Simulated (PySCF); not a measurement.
Gas-phase reaction: SnF2 + SnH2 + 4 F = 2 SnHF3

Energies from PySCF, thermal terms from the rigid-rotor harmonic-oscillator model, ideal gas at 1 bar. † marks an energy on the PBE0/def2-TZVP geometry and frequencies; other levels use their own. MP2 and CCSD(T) freeze the core. Open shells (unrestricted): F (multiplicity 2); the rest are closed-shell singlets. Spin-orbit splitting is ignored; it lowers the true energy and changes the entropy of F. Sn: scalar-relativistic def2 core potential, no spin-orbit coupling. SnH2, SnHF3: computed as isolated molecules; such fragments, hydroxides, amides, oligomers or adducts are transient or little studied in the gas. MP2 isn't extrapolated to the basis-set limit. CCSD(T) isn't extrapolated to the basis-set limit.

```
level                ΔH°(298 K), kJ
-------------------  --------------
CCSD(T)/def2-SVP†               [?]
CCSD(T)/def2-TZVPP†           -1560
MP2/def2-TZVPP†               -1671
PBE/def2-SVP                  -1602
PBE0/def2-QZVP†                 [?]
PBE0/def2-TZVP                  [?]
r2SCAN/def2-TZVP†             -1610
```

Problem. What belongs in the gaps?

Solution. 
- CCSD(T)/def2-SVP†, ΔH°(298 K), kJ: -1460
- PBE0/def2-QZVP†, ΔH°(298 K), kJ: -1569
- PBE0/def2-TZVP, ΔH°(298 K), kJ: -1552
